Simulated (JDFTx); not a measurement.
An input for JDFTx (a modified build) (TlI monolayer, CANDLE, water, 2 M NaCl; bohr, hartree) and the course of its log:

```
lattice \
  8.8353955984 0.0000000000 0.0000000000 \
  0.0000000000 24.7330567725 0.0000000000 \
  0.0000000000 0.0000000000 30.2356179940
coords-type Lattice
ion I 0.0000000000 0.8639900000 0.0000000000 0
ion I 0.5000000000 0.3639900000 0.0000000000 0
ion Tl 0.5000000000 0.1084600000 0.0000000000 0
ion Tl 0.0000000000 0.6084600000 0.0000000000 0
ion-species pseudo/i_pbe_v1.upf
ion-species pseudo/tl_pbe_v1.2.upf
elec-cutoff 20 100
elec-ex-corr gga-PBE
coulomb-interaction Slab 001
coulomb-truncation-embed 0 0 0
kpoint-folding 4 2 1
elec-smearing Fermi 0.003
elec-n-bands 26
target-mu -0.085993
electronic-scf nIterations 100 energyDiffThreshold 1e-07
fluid LinearPCM
pcm-variant CANDLE
fluid-solvent H2O
fluid-cation Na+ 2
fluid-anion Cl- 2
fluid-minimize nIterations 400 knormThreshold 1e-12
wavefunction read f0.wfns
elec-initial-eigenvals f0.eigenvals
elec-initial-fillings read f0.fillings
fluid-initial-state f0.fluidState
dump-name f0_u0.$VAR
dump End State Ecomponents EigStats BandEigs Forces ElecDensity IonicPositions Fillings Kpoints Dtot FluidDebug BoundCharge FluidDensity
```

```
[one cycle in 5 is shown, and the last three; fluid-solver lines are left out]
	FillingsUpdate:  mu: -0.085993000  nElectrons: 40.970351
SCF: Cycle:  0   G: -122.025000005354016   dG: -1.228e-02   |Residual|: 4.371e-02   |deigs|: 3.042e-09
	FillingsUpdate:  mu: -0.085993000  nElectrons: 40.754384
SCF: Cycle:  5   G: -122.025033744397390   dG: -1.195e-03   |Residual|: 2.551e-02   |deigs|: 6.603e-04
	FillingsUpdate:  mu: -0.085993000  nElectrons: 40.202963
SCF: Cycle: 10   G: -122.014545730726852   dG: +1.985e-03   |Residual|: 3.364e-02   |deigs|: 4.709e-03
	FillingsUpdate:  mu: -0.085993000  nElectrons: 40.108391
SCF: Cycle: 15   G: -122.010889050674308   dG: +6.461e-04   |Residual|: 2.635e-02   |deigs|: 8.249e-04
	FillingsUpdate:  mu: -0.085993000  nElectrons: 40.050632
SCF: Cycle: 20   G: -122.010183192116614   dG: +8.010e-04   |Residual|: 2.322e-02   |deigs|: 7.110e-04
	FillingsUpdate:  mu: -0.085993000  nElectrons: 41.056761
SCF: Cycle: 25   G: -122.027232003031841   dG: -2.851e-03   |Residual|: 3.950e-02   |deigs|: 2.756e-03
	FillingsUpdate:  mu: -0.085993000  nElectrons: 40.000036
SCF: Cycle: 30   G: -121.996913431480792   dG: +1.308e-02   |Residual|: 4.065e-02   |deigs|: 1.058e-02
	FillingsUpdate:  mu: -0.085993000  nElectrons: 40.024383
SCF: Cycle: 35   G: -122.009691155502281   dG: +4.106e-03   |Residual|: 2.266e-02   |deigs|: 2.343e-03
	FillingsUpdate:  mu: -0.085993000  nElectrons: 40.004657
SCF: Cycle: 40   G: -122.007813242888048   dG: -9.756e-04   |Residual|: 2.486e-02   |deigs|: 9.144e-04
	FillingsUpdate:  mu: -0.085993000  nElectrons: 40.001461
SCF: Cycle: 45   G: -122.007059298998342   dG: +9.584e-03   |Residual|: 2.755e-02   |deigs|: 5.799e-03
	FillingsUpdate:  mu: -0.085993000  nElectrons: 40.581431
SCF: Cycle: 50   G: -122.019811362913558   dG: -1.703e-03   |Residual|: 3.435e-02   |deigs|: 6.842e-04
	FillingsUpdate:  mu: -0.085993000  nElectrons: 40.000002
SCF: Cycle: 55   G: -121.987935344682640   dG: +1.726e-03   |Residual|: 4.723e-02   |deigs|: 1.666e-03
	FillingsUpdate:  mu: -0.085993000  nElectrons: 40.000001
SCF: Cycle: 60   G: -121.985614600514623   dG: +2.572e-03   |Residual|: 5.199e-02   |deigs|: 1.591e-03
	FillingsUpdate:  mu: -0.085993000  nElectrons: 41.076940
SCF: Cycle: 65   G: -122.030318834572341   dG: -9.580e-03   |Residual|: 3.076e-02   |deigs|: 2.397e-02
	FillingsUpdate:  mu: -0.085993000  nElectrons: 41.032018
SCF: Cycle: 70   G: -122.029611075317220   dG: +1.820e-03   |Residual|: 2.922e-02   |deigs|: 1.317e-02
	FillingsUpdate:  mu: -0.085993000  nElectrons: 40.947224
SCF: Cycle: 75   G: -122.025759958885772   dG: -1.684e-02   |Residual|: 3.454e-02   |deigs|: 8.166e-03
	FillingsUpdate:  mu: -0.085993000  nElectrons: 40.382363
SCF: Cycle: 80   G: -122.017385465080110   dG: +5.852e-03   |Residual|: 2.413e-02   |deigs|: 2.358e-03
	FillingsUpdate:  mu: -0.085993000  nElectrons: 40.005661
SCF: Cycle: 85   G: -122.008403242294762   dG: -5.859e-03   |Residual|: 2.170e-02   |deigs|: 5.823e-03
	FillingsUpdate:  mu: -0.085993000  nElectrons: 40.716715
SCF: Cycle: 90   G: -122.021459307287358   dG: -1.085e-02   |Residual|: 3.842e-02   |deigs|: 4.409e-03
	FillingsUpdate:  mu: -0.085993000  nElectrons: 40.002076
SCF: Cycle: 95   G: -122.007003523925945   dG: -1.757e-03   |Residual|: 2.544e-02   |deigs|: 1.850e-03
	FillingsUpdate:  mu: -0.085993000  nElectrons: 40.011239
SCF: Cycle: 97   G: -122.008880699769264   dG: +2.629e-04   |Residual|: 2.292e-02   |deigs|: 3.122e-04
	FillingsUpdate:  mu: -0.085993000  nElectrons: 40.029719
SCF: Cycle: 98   G: -122.009958093690273   dG: -1.077e-03   |Residual|: 2.129e-02   |deigs|: 1.213e-03
	FillingsUpdate:  mu: -0.085993000  nElectrons: 40.034812
SCF: Cycle: 99   G: -122.010216043361368   dG: -2.579e-04   |Residual|: 2.108e-02   |deigs|: 1.180e-03
SCF: None of the convergence criteria satisfied after 100 iterations.
IonicMinimize: Iter:   0  G: -122.010216043361368  |grad|_K:  0.000e+00
IonicMinimize: Converged (|grad|_K<1.000000e-04).
```

This run gave no converged result. The electronic loop ended without meeting its threshold, so the last energy, electron count and forces aren't results.
